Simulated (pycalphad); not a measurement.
CALPHAD calculation (pycalphad, COST 507 light-alloy database (1999)), 1 atm. These are 1990s assessments: newer ones move some temperatures and phases. Phase fractions are per mole of atoms.

Give the equilibrium state of Cu-28.98Y (wt.%) at 567 °C.


```
T = 840.00 K, P = 101325 Pa, N = 1 mol of atoms
G = -55915 J/mol, H = -4259 J/mol, S = 61.50 J/(mol K)  (SER reference)
chemical potentials (J/mol): Cu -47924, Y -83315
phase             fraction      x(Cu)       x(Y)
CU7Y2               0.9678     0.7778     0.2222
CU2Y_R              0.0322     0.6667     0.3333
```

Give the equilibrium state of Cu-28.98Y (wt.%) at 887 °C.


```
T = 1160.00 K, P = 101325 Pa, N = 1 mol of atoms
G = -77176 J/mol, H = 5723 J/mol, S = 71.46 J/(mol K)  (SER reference)
chemical potentials (J/mol): Cu -67832, Y -109217
phase             fraction      x(Cu)       x(Y)
CU7Y2               0.9488     0.7778     0.2222
LIQUID              0.0512     0.7079     0.2921
```

Database names, with the compositions (at.%) that they take in these runs: CU7Y2: Cu 78 Y 22; CU2Y_R: Cu 67 Y 33.
